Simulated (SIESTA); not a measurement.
SIESTA 5.4.2, DFT, PBE, numerical atomic orbitals DZP, PseudoDojo PBE standard norm-conserving (rewritten from UPF to PSML): BaTiO3, atoms displaced (from the phase in space group 194, mp-5933) (O18Ti6Ba6), 30 atoms. Basis and mesh were picked for this test and aren't claimed converged.

```
Property                                                 Result
----------------------------  ---------------------------------
cell                          5.75, 5.75, 14.00 Å; 90, 90, 120°
distance to the nearest atom                     1.89 to 2.84 Å
task                                                        scf
k mesh                                                    4×4×1
PAO.BasisSize                                               DZP
PAO.EnergyShift                                         0.01 Ry
MeshCutoff                                               300 Ry
ElectronicTemperature                                     300 K
MaxSCFIterations                                            200
SCF.DM.Tolerance                                         0.0001
Diag.ParallelOverK                                         true
SolutionMethod                                 diagon (default)
Diag.Algorithm                     Divide-and-Conquer (default)
SCF.H.Tolerance                              0.001 eV (default)
k-points                                                     11
basis orbitals                                              402
electrons                                                   240
real-space mesh                                       54×54×150
```

Settings of this run: SCF.Mixer.Method = Pulay, SCF.Mixer.Weight = 0.02, SCF.Mixer.History = 6, SCF.Mix = Hamiltonian, SCF.Mixer.Variant = stable; 2 ranks.

```
iteration   FreeEng (eV)     dDmax  dHmax (eV)
---------  -------------  --------  ----------
1          -22314.395732  1.148270   16.315684
2          -22322.422673  0.040420   15.563197
3          -22370.880844  0.748291   10.246005
4          -22389.245360  0.096737    3.860683
5          -22388.281787  0.007926    4.488063
6          -22391.122927  0.041187    1.942351
7          -22391.052184  0.085883    2.737566
8          -22392.360849  0.037535    0.744670
9          -22392.408733  0.008978    0.700688
10         -22392.430863  0.012006    0.260200
11         -22392.424138  0.003119    0.404812
12         -22392.439876  0.007378    0.089606
13         -22392.440739  0.001164    0.043422
14         -22392.440700  0.001022    0.046619
15         -22392.440709  0.000094    0.046514
16         -22392.441072  0.004660    0.007211
17         -22392.441073  0.000055    0.006582
18         -22392.441074  0.000134    0.005587
19         -22392.441075  0.000058    0.005114
20         -22392.441080  0.000148    0.004535
21         -22392.441080  0.000040    0.004227
22         -22392.441083  0.000435    0.001189
23         -22392.441083  0.000017    0.001099
24         -22392.441084  0.000179    0.000445
25         -22392.441084  0.000013    0.000423
```

It converged after 25 SCF iterations.

Q: Which change of one setting makes this cycle converge in far fewer steps?

A: One answer among several that fit: SCF.Mixer.Weight = 0.25 (13 SCF iterations) or SCF.Mixer.Weight = 0.35 (13 SCF iterations), all else kept. The other changes of this size gave: SCF.Mixer.Weight = 0.15 (15); SCF.Mixer.Weight = 0.8 (20); SCF.Mixer.Weight = 0.01 (44). The first change moves the result by: energy equal as printed, forces (largest component) 0.29 meV/Å, pressure under 0.001 GPa. Counts are of single runs.
